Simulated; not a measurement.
Input and output of a self-consistent single point for the (001) slab of AuAl2 (cut from a parent of space group no. 225; 12 atoms in the cell) (unnamed code).

Level of theory: revPBE, PAW files made with PBE (plane waves; the unnamed code).

```
Al2Au
1.0
    4.24264     0.00000     0.00000
   -4.24264     4.24264     0.00000
    0.00000     0.00000    26.50000
Al Au
8 4
Direct
  0.52701   0.00688   0.41508
  0.48719   0.49752   0.41381
  0.50730   0.51399   0.30335
  0.51456   0.99610   0.30431
  0.50554   0.97640   0.64439
  0.52680   0.50469   0.64082
  0.46338   0.49007   0.52614
  0.50586   0.02772   0.52957
  0.00389   0.00165   0.46953
  0.94839   0.46755   0.36213
  0.02485   0.02126   0.69610
  0.98521   0.49616   0.58157
```

Reference input (self-consistent single point, DFT, revPBE, plane waves, PAW files made with PBE): kpoints.mp_grid.grid = 7 5 1; hamiltonian.xc = revpbe; hamiltonian.pseudopotentials = {kind: paw} (the program's default PAW files); scf.occupations.method = gaussian; scf.occupations.width = 0.0073 Ry. This run's input differs from it in these lines:

```diff
@@ -29,3 +29,3 @@
     method: gaussian
-    width: 0.0073 Ry
+    width: 0.0022 Ry
 output:
```

Output, abridged:

```
SCF iter   1: F=—  HF=-56968.463076 eV  |F-HF|=—  |Δ(HF+E_count)|=         —  Δρ=5.76e-2  dr2=2.63e1  ethr=3.10e-3  ⟨swp⟩=11.4  Hψ=5745  notcnv=0  defer=5
all-band conjugate gradients solve this SCF's bands
preconditioner: auto → LDOS
SCF iter   2: F=—  HF=-56967.582002 eV  |F-HF|=—  |Δ(HF+E_count)|=   8.81e-1  Δρ=4.79e-2  dr2=1.78e1  ethr=3.10e-3  ⟨swp⟩=3.9  Hψ=3027  notcnv=0  defer=115
   [... lines left out ...]
SCF iter   9: F=—  HF=-56963.898834 eV  |F-HF|=—  |Δ(HF+E_count)|=   1.02e-5  Δρ=2.88e-5  dr2=6.45e-6  ethr=1.06e-7  ⟨swp⟩=2.0  Hψ=1558  notcnv=0  defer=103
SCF iter  10: F=—  HF=-56963.898731 eV  |F-HF|=—  |Δ(HF+E_count)|=   1.03e-4  Δρ=1.03e-5  dr2=8.26e-7  ethr=6.45e-9  ⟨swp⟩=2.0  Hψ=1641  notcnv=0  defer=103
SCF iter  11: F=—  HF=-56963.898732 eV  |F-HF|=—  |Δ(HF+E_count)|=   5.16e-7  Δρ=4.45e-6  dr2=1.64e-7  ethr=8.26e-10  ⟨swp⟩=2.1  Hψ=1705  notcnv=0  defer=103
SCF iter  12: F=-56963.898732 eV  HF=-56963.898732 eV  |F-HF|=1.96e-8  |Δ(HF+E_count)|=   7.17e-8  Δρ=2.03e-6  dr2=2.86e-8  ethr=1.00e-10  ⟨swp⟩=19.3  Hψ=6274  notcnv=0
SCF 1 converged in 12 iterations: F = -56963.898732 eV  dr2 = 2.86e-8
Free energy (F): -56963.898732 eV
Internal energy: -56963.896557 eV  (E = F + TS)
E sigma→0 (E₀):  -56963.897644 eV
Entropy (-TS):   -0.002175 eV (-0.181 meV/atom)
Fermi energy:    2.957305 eV
--- Forces (eV/Å), atoms counted from 1 ---
  atom   1  Al    -0.65229776    -1.04497047     0.45787012
  atom   2  Al     0.02207114     0.19271126     0.21512999
  atom   3  Al    -0.06750674     0.00780889    -0.29932995
  atom   4  Al    -0.04076025    -0.42427102    -0.44987650
  atom   5  Al    -0.73454065     0.37447048    -0.09270225
  atom   6  Al    -0.43687971     0.07949854     0.21174520
  atom   7  Al     0.43666244     0.48190909    -0.02657015
  atom   8  Al     0.28943432    -1.18147210    -0.65838776
   [... lines left out ...]
  atom  12  Au     0.25103247     0.66837826     1.01394780
--- Stress (GPa, compression-positive) ---
        2.279238      -0.018153       0.089392
       -0.018153       2.084423       0.166490
        0.089392       0.166489       2.273308
  P = ⅓ Tr σ = 2.2123 GPa (22.123 kbar)
  The stress holds the Pulay correction. Without it, at fixed plane waves, as pw.x and ABINIT print it: P = 2.1930 GPa
```

The run converged in 12 iterations. Against the reference run the free energy stays essentially unchanged (within 1 meV/atom) and the largest force goes from 1.730 to 1.719 eV/Å.

The starting cell has typed, rounded lattice constants, without a prior relaxation at this level. The slab is cut from that crystal, and its faces are unrelaxed. Its atoms were displaced at random. Spin-orbit coupling is off. The two faces of this cut differ, and no dipole correction was used. Forces in this geometry exceed 1 eV/Å.

Cost on one core of a shared machine: roughly 40 s.

Keys are those of the unnamed code.
